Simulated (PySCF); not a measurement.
Gas-phase reaction: Si2C + 3 SiCl → CCl3 + 5 Si

Method: PySCF energies plus ideal-gas RRHO corrections (1 bar). 'Table' is the NASA 1993 thermochemical table (part measured, part estimated). After a fit of one offset per element over all species, the range-separated, M06-2X, PBE0/def2-QZVP and CCSD(T)/def2-TZVPP enthalpies, where run, lie to one side of the table for SiCl (-55 kJ/mol): a fault of the table's entry, another state or a shared error of the levels is possible; this was not checked at source. † marks an energy on the PBE0/def2-TZVP geometry and frequencies. MP2 freezes the core. Open shells (unrestricted): SiCl (multiplicity 2), CCl3 (multiplicity 2), Si (multiplicity 3); the rest are closed-shell singlets. Spin-orbit splitting is ignored; it lowers the true energy and changes the entropy of SiCl, Si. For this reaction the table lies outside the span of B3LYP, CCSD(T), M06-2X, MP2, PBE0, r2SCAN, ωB97M-V, ωB97X-V in their largest bases here; which side is off was not settled. MP2 isn't extrapolated to the basis-set limit. The table's entry may be an old estimate for Si2C, SiCl, CCl3 (not checked at source).

M06-2X/def2-TZVP† gives ΔH°(298 K) = 1370.6 kJ.

Question: What does MP2/def2-SVP† give, and where does the table lie?

Answer: MP2/def2-SVP†: 1200.0 kJ. Table: 1199.0 kJ.
